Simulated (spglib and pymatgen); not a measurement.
Na$_{3}$P: hexagonal, a = 4.9202 Å, b = 4.9202 Å, c = 8.7652 Å, α = 90.00°, β = 90.00°, γ = 120.00°.

Question: Give the spacings of the planes (320) and (-1 -1 2) and the angle between them.

Answer: d(320) = 0.978 Å, d(-1 -1 2) = 2.145 Å, angle between normals 150.0°; both lie in the zone [4 -6 -1].

Question: Give the spacings of the planes (-1 3 -2) and (322) and the angle between them.

Answer: d(-1 3 -2) = 1.512 Å, d(322) = 0.954 Å, angle between normals 63.8°; both lie in the zone [10 -4 -11].

Question: Give the spacings of the planes (021) and (3 -1 1) and the angle between them.

Answer: d(021) = 2.070 Å, d(3 -1 1) = 1.584 Å, angle between normals 77.1°; both lie in the zone [1 1 -2].

Structure: Materials Project mp-1598, relaxed with DFT. By spglib and pymatgen, symprec 0.01 Å.
